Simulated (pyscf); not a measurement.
Structures and frequencies: ωB97X-D3(BJ)/def2-SVP in PySCF.

Q: Estimate by transition-state theory the rate constant of H₃Si–GeH₃ + water (H₂O) → silanol (HO–SiH₃) + germane (GeH₄) (singlet surface; Ge–Si, H–O broken, O–Si, Ge–H formed) at 900 K, with ωB97M-D3(BJ)/def2-TZVP energies (ideal gas, 1 atm, RRHO with modes under 100 cm⁻¹ raised to 100, one conformer, R ln 2 for chiral ones without a mode under 150 cm⁻¹; no tunnelling).

A: The electronic barrier is 35.3 kcal/mol and the thermal terms add +28.7, so ΔG‡ = 64.0 kcal/mol. With k_BT/h = 1.88e+13 s⁻¹ and RT = 1.788 kcal/mol, and a volume of 1.23e-19 cm³ per molecule at 1 atm, k = 6.6e-22 cm³ molecule⁻¹ s⁻¹. Wigner's tunnelling factor for 493i cm⁻¹ would be 1.03. A shift of 1 kcal/mol in the barrier changes k by a factor 1.7. This is the saddle that the search found; another between the same sides may lie lower. Elements up to Kr have no core potential and no relativistic terms here.
